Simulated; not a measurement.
Input for the program: R-B3LYP-D3(BJ)/def2-TZVP on C5H5NO (SMILES O=c1cccc[nH]1).

Input for the program:
```yaml
crystal:
  periodic: [false, false, false]
  atoms:
    - {symbol: O, position_ang: [2.60760000, 0.39050000, 0.09650000]}
    - {symbol: C, position_ang: [1.39830000, 0.19900000, 0.05160000]}
    - {symbol: C, position_ang: [0.43680000, 1.33270000, 0.03230000]}
    - {symbol: C, position_ang: [-0.88010000, 1.08370000, -0.01700000]}
    - {symbol: C, position_ang: [-1.37340000, -0.27390000, -0.05170000]}
    - {symbol: C, position_ang: [-0.50900000, -1.29620000, -0.03440000]}
    - {symbol: N, position_ang: [0.84100000, -1.05790000, 0.01600000]}
    - {symbol: H, position_ang: [0.85250000, 2.33060000, 0.05970000]}
    - {symbol: H, position_ang: [-1.60080000, 1.89440000, -0.03200000]}
    - {symbol: H, position_ang: [-2.44470000, -0.43990000, -0.09140000]}
    - {symbol: H, position_ang: [-0.82490000, -2.33380000, -0.05870000]}
    - {symbol: H, position_ang: [1.49660000, -1.82920000, 0.02920000]}
basis:
  gaussian:
    orbitals: def2-TZVP
hamiltonian:
  xc: b3lyp
  dispersion: d3bj
relax: {f_tol: 0.001, max_steps: 120}
accuracy: high
scf: {lower_state_search: off}
```

Program output:

```
WARN dft: RAYON_NUM_THREADS=4 ignored (pool sized by the plan → 4); use --threads N
Functional definition: B3LYP
these checks for a lower state are left out or cut short: stability, starts, cluster_reference, orbital_swaps, neighbouring_geometries, increment
integrals: 1.45 GiB planned
4900 factors; integrals over basis functions are off by at most 2.2e-9 eV
mean field: 2.76 GiB planned
mean field evaluation 1: about -8795.3379 eV, gradient 7.4e1 eV
mean field evaluation 2: about -8786.7628 eV, gradient 9.9e1 eV
mean field evaluation 4: about -8806.5584 eV, gradient 8.5e0 eV
mean field evaluation 8: about -8806.8990 eV, gradient 1.2e0 eV
mean field evaluation 16: about -8806.9018 eV, gradient 5.8e-4 eV
mean field -8806.90184940 eV, -323.6476734330 hartree, gradient 5.6e-8 eV, S^2 0.000000; 0 other end points of the search recorded, 0 dependent functions left out
the calculation of the forces begins
reference -8806.90189370 eV, -323.6476750611 hartree; 25, 25 occupied and 222, 222 virtual orbitals, 4900 factors
relax step   1: F+E_penalty+E_count = -8807.42623895 eV  Δ(F+E_penalty+E_count) = +0.000e0 eV  max|allowed force component| = 2.068e0 eV/Å  Δτ_max = 0.0000 Å  (23 SCF iters, accepted)
these checks for a lower state are left out or cut short: stability, starts, cluster_reference, orbital_swaps, neighbouring_geometries, increment
integrals: 1.45 GiB planned
4900 factors; integrals over basis functions are off by at most 2.2e-9 eV
mean field: 2.75 GiB planned
mean field evaluation 32: about -8806.9629 eV, gradient 3.0e-3 eV
mean field -8806.96294078 eV, -323.6499184996 hartree, gradient 4.6e-8 eV, S^2 0.000000; 0 other end points of the search recorded, 0 dependent functions left out
the calculation of the forces begins
reference -8806.96298501 eV, -323.6499201252 hartree; 25, 25 occupied and 222, 222 virtual orbitals, 4900 factors
relax step   2: F+E_penalty+E_count = -8807.48748509 eV  Δ(F+E_penalty+E_count) = -6.125e-2 eV  max|allowed force component| = 1.238e0 eV/Å  Δτ_max = 0.0204 Å  (34 SCF iters, accepted)
these checks for a lower state are left out or cut short: stability, starts, cluster_reference, orbital_swaps, neighbouring_geometries, increment
integrals: 1.45 GiB planned
4900 factors; integrals over basis functions are off by at most 2.2e-9 eV
mean field: 2.75 GiB planned
mean field -8806.99085861 eV, -323.6509444612 hartree, gradient 4.6e-8 eV, S^2 0.000000; 0 other end points of the search recorded, 0 dependent functions left out
the calculation of the forces begins
reference -8806.99090273 eV, -323.6509460826 hartree; 25, 25 occupied and 222, 222 virtual orbitals, 4900 factors
relax step   3: F+E_penalty+E_count = -8807.51595717 eV  Δ(F+E_penalty+E_count) = -2.847e-2 eV  max|allowed force component| = 1.226e-1 eV/Å  Δτ_max = 0.0226 Å  (34 SCF iters, accepted)
these checks for a lower state are left out or cut short: stability, starts, cluster_reference, orbital_swaps, neighbouring_geometries, increment
integrals: 1.45 GiB planned
4900 factors; integrals over basis functions are off by at most 2.2e-9 eV
mean field: 2.75 GiB planned
mean field -8806.99263018 eV, -323.6510095652 hartree, gradient 4.6e-8 eV, S^2 0.000000; 0 other end points of the search recorded, 0 dependent functions left out
the calculation of the forces begins
reference -8806.99267432 eV, -323.6510111874 hartree; 25, 25 occupied and 222, 222 virtual orbitals, 4900 factors
relax step   4: F+E_penalty+E_count = -8807.51719974 eV  Δ(F+E_penalty+E_count) = -1.243e-3 eV  max|allowed force component| = 9.655e-2 eV/Å  Δτ_max = 0.0110 Å  (35 SCF iters, accepted)
these checks for a lower state are left out or cut short: stability, starts, cluster_reference, orbital_swaps, neighbouring_geometries, increment
integrals: 1.45 GiB planned
4900 factors; integrals over basis functions are off by at most 2.2e-9 eV
mean field: 2.75 GiB planned
mean field -8806.99276569 eV, -323.6510145449 hartree, gradient 2.0e-8 eV, S^2 0.000000; 0 other end points of the search recorded, 0 dependent functions left out
the calculation of the forces begins
reference -8806.99280982 eV, -323.6510161668 hartree; 25, 25 occupied and 222, 222 virtual orbitals, 4900 factors
relax step   5: F+E_penalty+E_count = -8807.51755869 eV  Δ(F+E_penalty+E_count) = -3.590e-4 eV  max|allowed force component| = 1.430e-2 eV/Å  Δτ_max = 0.0038 Å  (26 SCF iters, accepted)
these checks for a lower state are left out or cut short: stability, starts, cluster_reference, orbital_swaps, neighbouring_geometries, increment
integrals: 1.45 GiB planned
4900 factors; integrals over basis functions are off by at most 2.2e-9 eV
mean field: 2.75 GiB planned
mean field evaluation 64: about -8806.9928 eV, gradient 7.0e-2 eV
mean field -8806.99278275 eV, -323.6510151718 hartree, gradient 2.0e-8 eV, S^2 0.000000; 0 other end points of the search recorded, 0 dependent functions left out
the calculation of the forces begins
reference -8806.99282688 eV, -323.6510167938 hartree; 25, 25 occupied and 222, 222 virtual orbitals, 4900 factors
relax step   6: F+E_penalty+E_count = -8807.51757828 eV  Δ(F+E_penalty+E_count) = -1.958e-5 eV  max|allowed force component| = 4.469e-3 eV/Å  Δτ_max = 0.0012 Å  (24 SCF iters, accepted)
these checks for a lower state are left out or cut short: stability, starts, cluster_reference, orbital_swaps, neighbouring_geometries, increment
integrals: 1.45 GiB planned
4900 factors; integrals over basis functions are off by at most 2.2e-9 eV
mean field: 2.76 GiB planned
mean field -8806.99278379 eV, -323.6510152101 hartree, gradient 1.8e-8 eV, S^2 0.000000; 0 other end points of the search recorded, 0 dependent functions left out
the calculation of the forces begins
reference -8806.99282792 eV, -323.6510168321 hartree; 25, 25 occupied and 222, 222 virtual orbitals, 4900 factors
relax step   7: F+E_penalty+E_count = -8807.51758004 eV  Δ(F+E_penalty+E_count) = -1.765e-6 eV  max|allowed force component| = 2.263e-3 eV/Å  Δτ_max = 0.0006 Å  (22 SCF iters, accepted)
these checks for a lower state are left out or cut short: stability, starts, cluster_reference, orbital_swaps, neighbouring_geometries, increment
integrals: 1.45 GiB planned
4900 factors; integrals over basis functions are off by at most 2.2e-9 eV
mean field: 2.76 GiB planned
mean field -8806.99278550 eV, -323.6510152731 hartree, gradient 3.4e-8 eV, S^2 0.000000; 0 other end points of the search recorded, 0 dependent functions left out
the calculation of the forces begins
reference -8806.99282964 eV, -323.6510168951 hartree; 25, 25 occupied and 222, 222 virtual orbitals, 4900 factors
relax step   8: F+E_penalty+E_count = -8807.51758024 eV  Δ(F+E_penalty+E_count) = -1.937e-7 eV  max|allowed force component| = 3.629e-4 eV/Å  Δτ_max = 0.0002 Å  (19 SCF iters, accepted)
Total energy: -8807.51762437 eV, -323.6703027458 hartree
Atom 0 at     2.631139     0.347308     0.096795 Å, force    -0.000177    -0.000187    -0.000064 eV/Å
Atom 1 at     1.415314     0.238318     0.052718 Å, force    -0.000112     0.000101     0.000103 eV/Å
Atom 2 at     0.445579     1.312172     0.032388 Å, force    -0.000133     0.000013     0.000116 eV/Å
Atom 3 at    -0.890277     1.065003    -0.017623 Å, force     0.000104    -0.000098    -0.000363 eV/Å
Atom 4 at    -1.399285    -0.261896    -0.052422 Å, force    -0.000158     0.000169     0.000112 eV/Å
Atom 5 at    -0.509307    -1.286142    -0.034271 Å, force     0.000121     0.000086    -0.000123 eV/Å
Atom 6 at     0.825230    -1.037581     0.015714 Å, force     0.000271    -0.000091     0.000046 eV/Å
Atom 7 at     0.843005     2.316402     0.059152 Å, force     0.000017     0.000016    -0.000046 eV/Å
Atom 8 at    -1.586238     1.895135    -0.031514 Å, force    -0.000052    -0.000035     0.000185 eV/Å
Atom 9 at    -2.458924    -0.459939    -0.092120 Å, force    -0.000040     0.000085    -0.000026 eV/Å
Atom 10 at    -0.801124    -2.326688    -0.057816 Å, force     0.000101     0.000040     0.000059 eV/Å
Atom 11 at     1.484789    -1.802092     0.029100 Å, force     0.000059    -0.000099     0.000001 eV/Å
Dipole moment:    -0.799660    -0.414272    -0.033366 e Å
Checks for a lower state left out: stability, starts, cluster_reference, orbital_swaps, neighbouring_geometries, increment
```

The run converged.

Cost: about 5 core-minutes (a rough figure).
